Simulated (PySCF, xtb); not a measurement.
C₃H₇BO₂, SMILES CB(C)C(=O)O. The values are those of a single conformer.

Harmonic wavenumbers (cm⁻¹) from GFN2-xTB run with xtb at its own minimum, in rising order: 27, 40, 61, 131, 155, 250, 424, 500, 571, 670, 685, 713, 828, 877, 884, 1073, 1136, 1156, 1230, 1366, 1374, 1465, 1470, 1477, 1481, 1734, 2999, 3002, 3022, 3022, 3042, 3046, 3398.

Question: What does B3LYP-D3(BJ)/def2-SVP run with PySCF give at its own minimum? (An estimate is asked for; the answer gives what the named calculation found.)

Answer: 34, 67, 81, 147, 180, 277, 426, 500, 586, 626, 706, 746, 824, 868, 919, 1100, 1159, 1193, 1304, 1320, 1373, 1414, 1420, 1445, 1450, 1812, 2999, 3003, 3079, 3080, 3126, 3127, 3681. Paired by order, the mean absolute difference is 39 cm⁻¹ and the zero-point energies are 61.9 and 63.0 kcal/mol.
